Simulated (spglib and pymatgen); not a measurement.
Space group P-6 (No. 174); a = b = 9.3661 Å, c = 3.8682 Å, α = β = 90.00°, γ = 120.00°

| atom | site | symmetry | x | y | z |
|---|---|---|---|---|---|
| Nd | 1e | -6.. | 0.6667 | 0.3333 | 0.0000 |
| Nd | 1d | -6.. | 0.3333 | 0.6667 | 0.5000 |
| Ni | 3j | m.. | 0.0539 | 0.6190 | 0.0000 |
| Ni | 3j | m.. | 0.2767 | 0.1266 | 0.0000 |
| Ni | 3k | m.. | 0.4245 | 0.0460 | 0.5000 |
| Ni | 3k | m.. | 0.1139 | 0.2100 | 0.5000 |
| As | 3j | m.. | 0.1136 | 0.4014 | 0.0000 |
| As | 3k | m.. | 0.4019 | 0.2958 | 0.5000 |
| As | 1a | -6.. | 0.0000 | 0.0000 | 0.0000 |

Task: State what symmetry allows for the dielectric, piezoelectric and elastic tensors.

Result: 
- Point group = -6
- Centre of inversion = no
- Chiral (Sohncke) group = no
- Spontaneous polarisation = forbidden
- Dielectric tensor = 2 independent; non-zero ε11, ε22, ε33
- Piezoelectric tensor = 2 independent; non-zero d11, d12, d16, d21, d22, d26
- Elastic tensor = 5 independent; non-zero C11, C12, C13, C22, C23, C33, C44, C55, C66

(Cartesian frame: a along x, b in the xy plane; Voigt indices.)

Coordinates from mp-1191002 of the Materials Project (computed, not measured). Analysis: spglib and pymatgen, 0.01 Å.
